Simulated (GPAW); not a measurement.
GPAW is run on CsCl (Pm-3m, 2 atoms in the cell), and the run fails. The aim is a self-consistent single point with DFT PBE, plane waves, GPAW PAW datasets PBE (gpaw-data 1.0.1).

Cell that was meant: a = 4.1105 Å, b = 4.1105 Å, c = 4.1105 Å, α = 90.00°, β = 90.00°, γ = 90.00°.

Part of the input:

```python
            xc='PBE',
            kpts={'size': (4, 4, 4), 'gamma': True},
            occupations={'name': 'fermi-dirac', 'width': 0.0},
            nbands=7,
            convergence={'forces': 0.001},
            symmetry={'symmorphic': False, 'tolerance': 0.0005},
            maxiter=100)
```

Output, abridged:

```
Input parameters:
  convergence: {forces: 0.001}
  kpts: {gamma: True,
         size: (4, 4, 4)}
  maxiter: 100
  mode: {ecut: 600,
         name: pw}
  nbands: 7
  occupations: {name: fermi-dirac,
                width: 0.0}
  symmetry: {symmorphic: False,
             tolerance: 0.0005}
  xc: PBE

species:
  Cs:
    name: Caesium
    Z: 55.0
    valence: 9
    core: 46
    charge: 0.0
    file: Cs.PBE.gz

    # Using partial waves for Cs as LCAO basis

  Cl:
    name: Chlorine
    Z: 17.0
    valence: 7
    core: 10
    charge: 0.0
    file: Cl.PBE.gz

    # Using partial waves for Cl as LCAO basis

Reference energy: -224355.025882  # eV

Spin-paired calculation

Traceback (most recent call last):
   [... frames left out ...]
ValueError: Too few bands!  Electrons: 16.000000, bands: 7
```

Task: Read the log: what does the program object to, and what is the fix?

Result: The fault is too few bands; here the program stops on it instead of giving results. To fix it, raise the band count or leave it to the default. The program stopped before any SCF iteration.

The sound input it was made from differs as follows (other fixes are possible):
```diff
-            nbands=7,
-            convergence={'forces': 0.001},
+            nbands=-4,
+            convergence={'forces': 0.001, 'bands': -2},
```

With that input, the run converged in 30 iterations: free energy E − TS (from the program's reference atoms) -6.4837 eV; top of the valence band (on the code's own zero) 2.40 eV; gap on the k-point mesh 5.31 eV; pressure 1.20 GPa (DFT PBE, plane waves, GPAW PAW datasets PBE (gpaw-data 1.0.1)).

On the sound input: the starting cell comes from a database of computed structures (which also holds hypothetical and non-ambient phases and stackings), without a prior relaxation at this level. Its lattice was rescaled by a random factor within 2.5 % of one.
